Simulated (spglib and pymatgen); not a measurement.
Simulated powder pattern, Fe Kα, λ = 1.93735 Å (kinematic, ideal powder, no thermal factors, no anomalous dispersion; the 14 strongest lines at most, above 1 %, up to 2θ = 90°):

```json
[
 {"2θ (°)": "9.57", "I/Imax (%)": "17"},
 {"2θ (°)": "35.00", "I/Imax (%)": "5.1"},
 {"2θ (°)": "41.02", "I/Imax (%)": "29"},
 {"2θ (°)": "41.45", "I/Imax (%)": "100"},
 {"2θ (°)": "41.88", "I/Imax (%)": "31"},
 {"2θ (°)": "49.30", "I/Imax (%)": "29"},
 {"2θ (°)": "60.06", "I/Imax (%)": "39"},
 {"2θ (°)": "75.01", "I/Imax (%)": "16"},
 {"2θ (°)": "75.31", "I/Imax (%)": "5.7"},
 {"2θ (°)": "75.90", "I/Imax (%)": "6.4"},
 {"2θ (°)": "76.19", "I/Imax (%)": "19"},
 {"2θ (°)": "80.73", "I/Imax (%)": "6.1"},
 {"2θ (°)": "81.30", "I/Imax (%)": "3.7"},
 {"2θ (°)": "81.88", "I/Imax (%)": "5.3"}
]
```

**Question.** To which candidate does the pattern belong?
(A) Sr2LaGaCu2O7, Ima2 (No. 46), a = 23.3207 Å, b = 5.6279 Å, c = 5.4939 Å, α = β = γ = 90.00°
(B) Sr2YGaCu2O7, Ima2 (No. 46), a = 23.2259 Å, b = 5.5299 Å, c = 5.4211 Å, α = β = γ = 90.00°
(C) Sr2SmGaCu2O7, Ima2 (No. 46), a = 23.2137 Å, b = 5.5718 Å, c = 5.4526 Å, α = β = γ = 90.00°

**Answer.** B, Sr2YGaCu2O7, Ima2 (No. 46), a = 23.2259 Å, b = 5.5299 Å, c = 5.4211 Å, α = β = γ = 90.00°

Other candidates: Sr2LaGaCu2O7, DFT-relaxed, Materials Project mp-541332; Sr2SmGaCu2O7, DFT-relaxed, Materials Project mp-541330.

The structure is the DFT-relaxed one (GGA, GGA+U or r2SCAN) of Materials Project entry mp-556575. Analysis: spglib and pymatgen, 0.01 Å.
